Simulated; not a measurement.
Input:

Input for the program:
```yaml
crystal:
  periodic: [false, false, false]
  atoms:
    - {symbol: Al, position_ang: [-0.00000000, -0.00000000, -0.68384703]}
    - {symbol: F, position_ang: [0.00000000, 0.00000000, 0.98777904]}
basis:
  gaussian:
    orbitals: def2-TZVP
hamiltonian:
  xc: {name: PBE}
relax: {f_tol: 0.003, max_steps: 100}
```

Question: Which total energy does the run end on?

Answer: -342.15573 Eh (PBE/def2-TZVP). The basis has 68 functions.
